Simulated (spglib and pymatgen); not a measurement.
Space group C2/c (No. 15); a = 8.9194 Å, b = 13.9350 Å, c = 11.1009 Å, α = γ = 90.00°, β = 103.40°

```
atom  site  symmetry       x       y       z
----  ----  --------  ------  ------  ------
Eu      8f         1  0.1516  0.4211  0.1316
Eu      4e         2  0.0000  0.7002  0.2500
Eu      8f         1  0.0539  0.1293  0.4811
Si      4e         2  0.0000  0.0778  0.7500
Cl      8f         1  0.1310  0.6495  0.0477
Cl      4e         2  0.0000  0.2543  0.2500
Cl      8f         1  0.3245  0.0304  0.1396
Cl      4c        -1  0.2500  0.2500  0.0000
O       8f         1  0.0818  0.0188  0.8746
O       8f         1  0.1293  0.1485  0.7125
```

Primitive lattice vectors (Å):
```
 4.4597  -6.9675   0.0000
 4.4597   6.9675   0.0000
-2.5735   0.0000  10.7984
```

Task: Compute the reciprocal basis b1, b2, b3 (a_i·b_j = 2π δ_ij).

Result: rows in 1/Å:
```
 0.7044  -0.4509   0.1679
 0.7044   0.4509   0.1679
 0.0000   0.0000   0.5819
```

Zone volume 0.3696 Å⁻³.

Task: Reduce the Γ-centred 6×6×4 Monkhorst–Pack mesh by symmetry and time reversal: how many points are left?

Result: 47 of 144.

The structure is the DFT-relaxed one (GGA, GGA+U or r2SCAN) of Materials Project entry mp-669318. (spglib and pymatgen; tolerance 0.01 Å.)
